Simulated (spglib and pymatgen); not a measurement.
```cif
data_Al8Mn8Zr8
_chemical_formula_sum 'Zr8 Mn8 Al8'
_space_group_name_H-M_alt 'Amm2'
_space_group_IT_number 38
_space_group_name_Hall 'A 2 -2'
_cell_length_a 8.45426
_cell_length_b 5.24881
_cell_length_c 8.85130
_cell_angle_alpha 90.000
_cell_angle_beta 90.000
_cell_angle_gamma 90.000
loop_
_space_group_symop_operation_xyz
  'x, y, z'
  '-x, -y, z'
  '-x, y, z'
  'x, -y, z'
  'x, y+1/2, z+1/2'
  '-x, -y+1/2, z+1/2'
  '-x, y+1/2, z+1/2'
  'x, -y+1/2, z+1/2'
loop_
_atom_site_label
_atom_site_type_symbol
_atom_site_symmetry_multiplicity
_atom_site_Wyckoff_symbol
_atom_site_fract_x
_atom_site_fract_y
_atom_site_fract_z
_atom_site_occupancy
Zr1 Zr 4 c 0.19316 0.00000 0.66602 1
Zr2 Zr 4 c 0.32110 0.00000 0.33172 1
Mn1 Mn 2 a 0.00000 0.00000 0.16780 1
Mn2 Mn 4 e 0.50000 0.26093 0.08853 1
Mn3 Mn 2 b 0.50000 0.50000 0.32614 1
Al1 Al 4 c 0.25891 0.00000 0.00386 1
Al2 Al 4 d 0.00000 0.24400 0.41303 1
```

Question: Describe the stacking of atomic layers parallel to (001) and the surface mesh of an ideal cut.

Answer: Surface mesh 5.249 Å × 8.454 Å, angle 90.0°, area 44.37 Å². The stacking repeats (up to a lateral shift) every 4.426 Å. Layers (atoms within 0.1 Å grouped), per mesh:

```tsv
layer	height (Å)	atoms	gap to next (Å)
1	0.03	Mn Zr2	0.74
2	0.77	Al2	0.80
3	1.57	Al2	0.75
4	2.32	Mn2	0.69
5	3.01	Zr2 Mn	1.44
```

The structure is the DFT-relaxed one (GGA, GGA+U or r2SCAN) of Materials Project entry mp-1215277. (spglib and pymatgen; tolerance 0.01 Å.)
